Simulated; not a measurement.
# A self-consistent single point of ScCd3 (P6_3/mmc, 8 atoms in the cell) with the unnamed code

Computed with PBEsol, PAW files made with PBE (plane waves; the unnamed code).

Input:

Input for a build of the unnamed code from before 0.2:
```yaml
# ScCd3
crystal:
  lattice:
    - [6.295076, 0.000000, 0.000000]
    - [-3.147538, 5.451696, 0.000000]
    - [0.000000, 0.000000, 4.802418]
  atoms:
    - { symbol: Sc, position: [0.333333, 0.666667, 0.250000] }
    - { symbol: Sc, position: [0.666667, 0.333333, 0.750000] }
    - { symbol: Cd, position: [0.834100, 0.668200, 0.250000] }
    - { symbol: Cd, position: [0.165900, 0.331800, 0.750000] }
    - { symbol: Cd, position: [0.165900, 0.834100, 0.750000] }
    - { symbol: Cd, position: [0.834100, 0.165900, 0.250000] }
    - { symbol: Cd, position: [0.331800, 0.165900, 0.250000] }
    - { symbol: Cd, position: [0.668200, 0.834100, 0.750000] }
kpoints:
  mp_grid: { grid: [4, 4, 5] }
hamiltonian:
  xc: pbesol
  pseudopotentials: { paw: { folder: ./paw }, kind: paw }
scf:
  occupations: { method: fermi_dirac, width: 0.136 }
output:
  forces: true
  eigenvalues: true
  stress: true
```

Output, abridged:

```
WARN the atoms were moved onto the symmetric positions of the space group found under crystal.symmetry.tolerance 1.0e-5 (fractional …
WARN basis.ecutwfc = 420 eV, the default
scf.n_bands auto-derived: 87 (N_el = 142.0; filled up to band 71; 86 by the electrons, moments and atoms)
Pseudopotentials: kind: paw
Pseudopotential: Sc, paw, valence charge 11
Pseudopotential: Cd, paw, valence charge 20
Crystal: 8 atoms, lattice volume = 164.813 Å³
Basis set: ecut = 420 eV, 3197 PW (Γ), exchange–correlation on 90×90×72 points (8 copies of the dense FFT grid, shifted against one another)
Bands: 87, of which v1, the nominal top of the filled ones, is band 71 counted from 1 (70 counted from 0)
Symmetry: 24 space group operations
Space group: P63/mmc (ITA 194), of the structure as read, at distance tolerance 5.5e-5 Å
k-points: 12 of 80
PAW frozen core: Sc, regenerated for the run's functional, and the local potential with it
PAW frozen core: Cd, regenerated for the run's functional, and the local potential with it
Initial density: superposition of atomic densities (chi_scale 0.1, normalization cell, long waves kept (reshape's long-wave potential 0.00 eV rms))
Initial wavefunctions: pseudopotential atomic-orbital guess
Eigensolver: davidson
Functional: x = pbesol(κ = 0.804, μ = 0.12345679012345678), c = pbesol(β = 0.046)
SCF iter   1: F=—  HF=-53333.496072 eV  |F-HF|=—  |Δ(HF+E_count)|=         —  Δρ=7.08e-2  dr2=1.89e1  ethr=3.10e-3  ⟨swp⟩=5.0  Hψ=3107  notcnv=0  defer=3
all-band conjugate gradients solve this SCF's bands
preconditioner: auto → Kerker (q_TF=auto, 2.661 Å⁻¹)
SCF iter   2: F=—  HF=-53331.024393 eV  |F-HF|=—  |Δ(HF+E_count)|=    2.47e0  Δρ=3.46e-2  dr2=6.08e0  ethr=3.10e-3  ⟨swp⟩=2.1  Hψ=1793  notcnv=0  defer=16
SCF iter   3: F=—  HF=-53329.862501 eV  |F-HF|=—  |Δ(HF+E_count)|=    1.16e0  Δρ=1.05e-2  dr2=6.51e-1  ethr=3.10e-3  ⟨swp⟩=2.1  Hψ=1337  notcnv=0  defer=16
SCF iter   4: F=—  HF=-53329.737089 eV  |F-HF|=—  |Δ(HF+E_count)|=   1.25e-1  Δρ=2.94e-3  dr2=2.93e-2  ethr=4.59e-4  ⟨swp⟩=3.0  Hψ=1739  notcnv=0  defer=12
SCF iter   5: F=—  HF=-53329.731230 eV  |F-HF|=—  |Δ(HF+E_count)|=   5.86e-3  Δρ=8.62e-4  dr2=1.70e-3  ethr=2.06e-5  ⟨swp⟩=1.8  Hψ=1188  notcnv=0  defer=12
SCF iter   6: F=—  HF=-53329.730985 eV  |F-HF|=—  |Δ(HF+E_count)|=   2.45e-4  Δρ=2.75e-4  dr2=3.27e-4  ethr=1.20e-6  ⟨swp⟩=2.7  Hψ=1763  notcnv=0  defer=12
SCF iter   7: F=—  HF=-53329.730942 eV  |F-HF|=—  |Δ(HF+E_count)|=   4.29e-5  Δρ=6.30e-5  dr2=9.49e-6  ethr=2.30e-7  ⟨swp⟩=2.1  Hψ=1502  notcnv=0  defer=12
SCF iter   8: F=—  HF=-53329.730914 eV  |F-HF|=—  |Δ(HF+E_count)|=   2.78e-5  Δρ=1.68e-5  dr2=6.29e-7  ethr=6.68e-9  ⟨swp⟩=2.0  Hψ=1134  notcnv=0  defer=12
SCF iter   9: F=-53329.730914 eV  HF=-53329.730914 eV  |F-HF|=4.16e-8  |Δ(HF+E_count)|=   2.94e-8  Δρ=5.35e-6  dr2=6.92e-8  ethr=7.04e-11  ⟨swp⟩=9.0  Hψ=3787  notcnv=0
SCF 1 converged in 9 iterations: F = -53329.730914 eV  dr2 = 6.92e-8
SCF converged after 9 iterations
Free energy (F): -53329.730914 eV
Harris-Foulkes:  -53329.730914 eV  (|F-HF|=4.16e-8)
Internal energy: -53329.427363 eV  (E = F + TS)
E sigma→0 (E₀):  -53329.579139 eV
Entropy (-TS):   -0.303551 eV (-37.944 meV/atom)
Fermi energy:    14.295233 eV
--- Per-component energies (eV) ---
  E_band       = -2620.390476
  E_kinetic    = 3062.178564
  E_local      = -19681.352004  (includes V_loc(G=0)·N_el)
  E_nonlocal   = 1011.120869
  E_hartree    = 9021.556563
  E_xc         = -1111.066261
  E_vxc        = -1394.864218  (∫ρ·V_xc dr)
  E_paw        = -26096.764424  (= ΣΔE_a)
  E_vpaw       = -3660.586281  (= ΣTr[D̂ρ^β])
  E_aug_tail   = 0.001972  (compensation charges beyond the density's cutoff)
  E_ewald      = -19537.412456
  E_core_change = 2.309815  (= ΣΔE_core)
  E_smearing   = -0.303551  (= −TS)
  E_closure    = -0.000000  (closes the sum)
  Σ components = -53329.730914   (vs F -53329.730914, Δ=0.00e0)
--- Forces (eV/Å), atoms counted from 1 ---
  atom   1  Sc     0.00000000     0.00000000     0.00000000
  atom   2  Sc     0.00000000    -0.00000000     0.00000000
  atom   3  Cd     0.00000000    -0.02584330     0.00000000
  atom   4  Cd     0.00000000     0.02584330     0.00000000
  atom   5  Cd     0.02238096    -0.01292165     0.00000000
  atom   6  Cd    -0.02238096     0.01292165     0.00000000
  atom   7  Cd     0.02238096     0.01292165     0.00000000
  atom   8  Cd    -0.02238096    -0.01292165     0.00000000
  max |Σ_I F_I| component: 6.94e-18 eV/Å
--- Stress (GPa, compression-positive) ---
       -0.786501      -0.000000       0.000000
        0.000000      -0.786501       0.000000
        0.000000       0.000000       0.074650
  P = ⅓ Tr σ = -0.4995 GPa (-4.995 kbar)
  The stress holds the Pulay correction. Without it, at fixed plane waves, as pw.x and ABINIT print it: P = -0.5177 GPa
--- Band table (eV; the first three rows and the last of 12) ---
  k-point 0: bands = ["-88.4554", "-88.4532", "-88.4532", "-88.4518", "-88.4515", "-88.4515", "-49.5546", "-49.5448", "-49.5428", "-49.5428", "-49.5360", "-49.5254", "-49.5254", "-49.5235", "-49.5235", "-49.5191", "-49.5191", "-49.5157", "-49.5064", [...]
  k-point 1: bands = ["-88.4550", "-88.4531", "-88.4531", "-88.4522", "-88.4517", "-88.4517", "-49.5524", "-49.5448", "-49.5429", "-49.5429", "-49.5353", "-49.5303", "-49.5303", "-49.5211", "-49.5211", "-49.5190", "-49.5190", "-49.5185", "-49.5043", [...]
  k-point 2: bands = ["-88.4542", "-88.4531", "-88.4526", "-88.4526", "-88.4521", "-88.4521", "-49.5480", "-49.5455", "-49.5414", "-49.5414", "-49.5369", "-49.5369", "-49.5322", "-49.5254", "-49.5197", "-49.5197", "-49.5190", "-49.5190", "-49.4999", [...]
  k-point 11: bands = ["-88.4537", "-88.4530", "-88.4529", "-88.4525", "-88.4523", "-88.4522", "-49.5450", "-49.5418", "-49.5413", "-49.5397", "-49.5371", "-49.5363", "-49.5287", "-49.5268", "-49.5241", "-49.5221", "-49.5197", "-49.5193", [...]
```

The run converged in 9 iterations.

The starting cell comes from a database of computed structures (which also holds hypothetical and non-ambient phases and stackings), without a prior relaxation at this level. Its lattice was rescaled by a random factor within 2.5 % of one. The unnamed code's pressure includes its estimate of the finite-basis (Pulay) stress.
